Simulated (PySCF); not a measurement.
Gas-phase reaction: 2 SiCl2F2 = SiF4 + 4 Cl + Si

Computed with PySCF and rigid-rotor harmonic-oscillator thermochemistry at 1 bar. † marks an energy on the PBE0/def2-TZVP geometry and frequencies; other levels use their own. 6-31G* has spherical d functions here. Open shells (unrestricted): Cl (multiplicity 2, electronic degeneracy 6), Si (multiplicity 3, electronic degeneracy 9); the rest are closed-shell singlets. Spin-orbit splitting is ignored; it lowers the true energy and changes the entropy of Cl, Si. B3LYP is the form with VWN-RPA correlation. The harmonic model lacks anharmonicity and excited electronic states, which grow with temperature; levels with a mode under 35 cm⁻¹ are left out.

ΔH° and ΔS° at 298 K: B3LYP/6-31G* 1468 kJ, 479 J/K; B3LYP/def2-TZVP† 1518 kJ, 479 J/K; BLYP/def2-TZVP† 1498 kJ, 479 J/K.

With the heat capacities included, give log10 K (1 bar) at 800, 1400, 1600, 1800, 2500 K from B3LYP/6-31G*, B3LYP/def2-TZVP†, BLYP/def2-TZVP†.


```
T (K)  B3LYP/6-31G*  B3LYP/def2-TZVP†  BLYP/def2-TZVP†
-----  ------------  ----------------  ---------------
800           -70.7             -73.9            -72.6
1400          -29.6             -31.4            -30.7
1600          -22.8             -24.3            -23.7
1800          -17.5             -18.8            -18.3
2500           -5.5              -6.5             -6.1
```
